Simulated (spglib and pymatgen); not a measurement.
Simulated powder pattern, Co Kα, λ = 1.79026 Å (kinematic, ideal powder, no thermal factors, no anomalous dispersion; the 14 strongest lines at most, above 1 %, up to 2θ = 90°):

```csv
2θ (°),I/Imax (%)
26.35,31
38.08,40
38.16,95
38.53,31
38.60,37
38.62,100
39.49,38
43.67,23
45.94,64
47.63,82
61.51,19
62.15,21
76.02,21
77.76,16
```

Question: To which candidate does the pattern belong?
A) Eu(AlZn)2, I4/mmm (No. 139), a = b = 4.1941 Å, c = 11.0963 Å, α = β = γ = 90.00°
B) EuZnGa, C2/m (No. 12), a = 10.5979 Å, b = 4.5879 Å, c = 7.5577 Å, α = γ = 90.00°, β = 134.22°
C) Zn(GaS2)2, I-4 (No. 82), a = b = 5.3090 Å, c = 10.4155 Å, α = β = γ = 90.00°
D) Zn(GaS2)2, P-42m (No. 111), a = b = 5.1945 Å, c = 5.3687 Å, α = β = γ = 90.00°

Answer: B, EuZnGa, C2/m (No. 12), a = 10.5979 Å, b = 4.5879 Å, c = 7.5577 Å, α = γ = 90.00°, β = 134.22°

Other candidates: Zn(GaS2)2, DFT-relaxed, Materials Project mp-1078049; Eu(AlZn)2, DFT-relaxed, Materials Project mp-1225559; Zn(GaS2)2, DFT-relaxed, Materials Project mp-5350.

Structure: Materials Project mp-1225196, relaxed with DFT. By spglib and pymatgen, symprec 0.01 Å.
